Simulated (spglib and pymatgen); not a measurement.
V₂FeS₄: monoclinic, a = 12.1730 Å, b = 3.1996 Å, c = 5.8333 Å, α = 90.00°, β = 115.88°, γ = 90.00°.

### Question
Compute d for (133) and (-2 3 1) and their interplanar angle.

### Answer
d(133) = 0.891 Å, d(-2 3 1) = 1.043 Å, angle between normals 29.8°; both lie in the zone [-6 -7 9].

### Question
Give the spacings of the planes (1 -1 3) and (3 -1 3) and the angle between them.

### Answer
d(1 -1 3) = 1.446 Å, d(3 -1 3) = 1.254 Å, angle between normals 11.5°; both lie in the zone [031].

### Question
Compute d for (1 3 -1) and (1 -1 1) and their interplanar angle.

### Answer
d(1 3 -1) = 1.049 Å, d(1 -1 1) = 2.520 Å, angle between normals 148.1°; both lie in the zone [1 -1 -2].

Structure: Materials Project mp-561419, relaxed with DFT. (spglib and pymatgen; tolerance 0.01 Å.)
